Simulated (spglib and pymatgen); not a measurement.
Simulated powder pattern, Cu Kα, λ = 1.54184 Å (kinematic, ideal powder, no thermal factors, no anomalous dispersion; the 14 strongest lines at most, above 1 %, up to 2θ = 90°):

```tsv
2θ (°)	I/Imax (%)
11.46	16
29.11	58
32.81	66
34.86	100
38.06	28
48.62	12
56.31	20
58.57	60
59.90	15
70.00	13
72.01	10
85.63	10
87.54	11
88.68	18
```

Task: Which structure gives this pattern?
A) Tm4MgRh, F-43m (No. 216), a = b = c = 13.4926 Å, α = β = γ = 90.00°
B) TmGa2Ni3, P6/mmm (No. 191), a = b = 8.8833 Å, c = 3.8858 Å, α = β = 90.00°, γ = 120.00°
C) Tm4Ni13C4, Cmmm (No. 65), a = 11.6326 Å, b = 11.9299 Å, c = 3.8250 Å, α = β = γ = 90.00°
D) Tm4MgNi, F-43m (No. 216), a = b = c = 13.3734 Å, α = β = γ = 90.00°

Result: D, Tm4MgNi, F-43m (No. 216), a = b = c = 13.3734 Å, α = β = γ = 90.00°

Other candidates: Tm4Ni13C4, DFT-relaxed, Materials Project mp-1191950; TmGa2Ni3, DFT-relaxed, Materials Project mp-1106118; Tm4MgRh, DFT-relaxed, Materials Project mp-1208049.

The structure is the DFT-relaxed one (GGA, GGA+U or r2SCAN) of Materials Project entry mp-1208029. Worked out with spglib and pymatgen to 0.01 Å.
